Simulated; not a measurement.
Dissociation curve of SiC, triplet.

Levels of theory: ROHF/cc-pVDZ; UHF/cc-pVDZ; UMP2 = MP2 on UHF/cc-pVDZ, frozen core; UCCSD = CCSD on UHF/cc-pVDZ, frozen core; UCCSD(T) = CCSD(T) on UHF/cc-pVDZ, frozen core; CASSCF(8,8)/cc-pVDZ; MRCISD+Q = FIC MRCISD+Q on CASSCF(8,8)/cc-pVDZ, frozen core; NEVPT2 = unnamed code with SC NEVPT2 on CASSCF(8,8)/cc-pVDZ, frozen core; NEVPT4(SD) = FIC NEVPT4(SD) on CASSCF(8,8)/cc-pVDZ, frozen core; UCCSDT = unnamed code with CCSDT on UHF/cc-pVDZ, frozen core; UCCSDT(Q) = CCSDT(Q) on UHF/cc-pVDZ, frozen core; UKS-BLYP = unnamed code with unrestricted BLYP/cc-pVDZ; UKS-CAM-B3LYP = unrestricted CAM-B3LYP/cc-pVDZ; UKS-PBE = unrestricted PBE/cc-pVDZ run with an electronic-structure code; FCI = unnamed code with full CI/cc-pVDZ, frozen core.

All curves are set to zero at 1.78 Å and compared with full CI in the same basis at 1.78, 1.81, 1.87, 1.95, 2.10 Å.

### Question
Order the methods by the spread of their error (largest minus smallest) over these points.

### Answer
MRCISD+Q has the smallest spread and UHF the largest. In order (kcal/mol): MRCISD+Q 0.03, UCCSDT(Q) 0.03, NEVPT4(SD) 0.04, NEVPT2 0.24, UCCSDT 0.38, CASSCF(8,8) 1.03, UMP2 1.34, ROHF 1.56, UCCSD 1.61, UCCSD(T) 1.68, UKS-PBE 2.28, UKS-CAM-B3LYP 2.81, UKS-BLYP 2.98, UHF 5.19.

Errors against full CI at some of the points (kcal/mol):

```json
[
 {"method": "MRCISD+Q", "2.10 Å": "0.0"},
 {"method": "UCCSDT(Q)", "2.10 Å": "0.0"},
 {"method": "NEVPT4(SD)", "2.10 Å": "0.0"},
 {"method": "NEVPT2", "2.10 Å": "0.2"},
 {"method": "UCCSDT", "2.10 Å": "0.4"},
 {"method": "CASSCF(8,8)", "2.10 Å": "1.0"},
 {"method": "UMP2", "2.10 Å": "-0.7"},
 {"method": "ROHF", "2.10 Å": "1.4"},
 {"method": "UCCSD", "2.10 Å": "1.6"},
 {"method": "UCCSD(T)", "2.10 Å": "1.7"},
 {"method": "UKS-PBE", "2.10 Å": "-1.0"},
 {"method": "UKS-CAM-B3LYP", "2.10 Å": "2.2"},
 {"method": "UKS-BLYP", "2.10 Å": "-2.3"},
 {"method": "UHF", "2.10 Å": "-5.2"}
]
```

The scan ran from 1.27 to 6.94 Å; beyond the distances shown full CI changes its symmetry label. The unrestricted determinant behind UHF, UMP2, UCCSD, UCCSD(T), UCCSDT, UCCSDT(Q) is spin-contaminated at 1.46 to 2.10 Å (<S²> up to 2.9, against 2.00 for a pure triplet). The unrestricted determinant behind UKS-CAM-B3LYP is spin-contaminated at 1.81 to 1.87 Å (<S²> up to 2.2, against 2.00 for a pure triplet).
